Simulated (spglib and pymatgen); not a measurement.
Space group Cmmm (No. 65); a = 11.752 Å, b = 12.019 Å, c = 3.882 Å, α = 90.00°, β = 90.00°, γ = 90.00°

```
atom  site  symmetry       x       y       z
----  ----  --------  ------  ------  ------
Tb      4j       m2m  0.5000  0.3134  0.5000
Tb      4h       2mm  0.1514  0.5000  0.5000
Ni      4f     ..2/m  0.2500  0.2500  0.5000
Ni      2a       mmm  0.0000  0.0000  0.0000
Ni      8p       ..m  0.1075  0.3233  0.0000
Ni      8p       ..m  0.1833  0.1087  0.0000
Ni      4h       2mm  0.3759  0.5000  0.5000
C       4i       m2m  0.0000  0.4433  0.0000
C       4e     ..2/m  0.2500  0.2500  0.0000
```

Task: List all atoms of the conventional cell.

Result: 42 atoms, in fractional coordinates:

| atom | x | y | z |
|---|---|---|---|
| Tb | 0.0000 | 0.1866 | 0.5000 |
| Tb | 0.0000 | 0.8134 | 0.5000 |
| Tb | 0.5000 | 0.3134 | 0.5000 |
| Tb | 0.5000 | 0.6866 | 0.5000 |
| Tb | 0.1514 | 0.5000 | 0.5000 |
| Tb | 0.3486 | 0.0000 | 0.5000 |
| Tb | 0.6514 | 0.0000 | 0.5000 |
| Tb | 0.8486 | 0.5000 | 0.5000 |
| Ni | 0.2500 | 0.2500 | 0.5000 |
| Ni | 0.2500 | 0.7500 | 0.5000 |
| Ni | 0.7500 | 0.2500 | 0.5000 |
| Ni | 0.7500 | 0.7500 | 0.5000 |
| Ni | 0.0000 | 0.0000 | 0.0000 |
| Ni | 0.5000 | 0.5000 | 0.0000 |
| Ni | 0.1075 | 0.3233 | 0.0000 |
| Ni | 0.1075 | 0.6767 | 0.0000 |
| Ni | 0.3925 | 0.1767 | 0.0000 |
| Ni | 0.3925 | 0.8233 | 0.0000 |
| Ni | 0.6075 | 0.1767 | 0.0000 |
| Ni | 0.6075 | 0.8233 | 0.0000 |
| Ni | 0.8925 | 0.3233 | 0.0000 |
| Ni | 0.8925 | 0.6767 | 0.0000 |
| Ni | 0.1833 | 0.1087 | 0.0000 |
| Ni | 0.1833 | 0.8913 | 0.0000 |
| Ni | 0.3167 | 0.3913 | 0.0000 |
| Ni | 0.3167 | 0.6087 | 0.0000 |
| Ni | 0.6833 | 0.3913 | 0.0000 |
| Ni | 0.6833 | 0.6087 | 0.0000 |
| Ni | 0.8167 | 0.1087 | 0.0000 |
| Ni | 0.8167 | 0.8913 | 0.0000 |
| Ni | 0.1241 | 0.0000 | 0.5000 |
| Ni | 0.3759 | 0.5000 | 0.5000 |
| Ni | 0.6241 | 0.5000 | 0.5000 |
| Ni | 0.8759 | 0.0000 | 0.5000 |
| C | 0.0000 | 0.4433 | 0.0000 |
| C | 0.0000 | 0.5567 | 0.0000 |
| C | 0.5000 | 0.0567 | 0.0000 |
| C | 0.5000 | 0.9433 | 0.0000 |
| C | 0.2500 | 0.2500 | 0.0000 |
| C | 0.2500 | 0.7500 | 0.0000 |
| C | 0.7500 | 0.2500 | 0.0000 |
| C | 0.7500 | 0.7500 | 0.0000 |

Structure: Materials Project mp-1191040, relaxed with DFT. By spglib and pymatgen, symprec 0.01 Å.
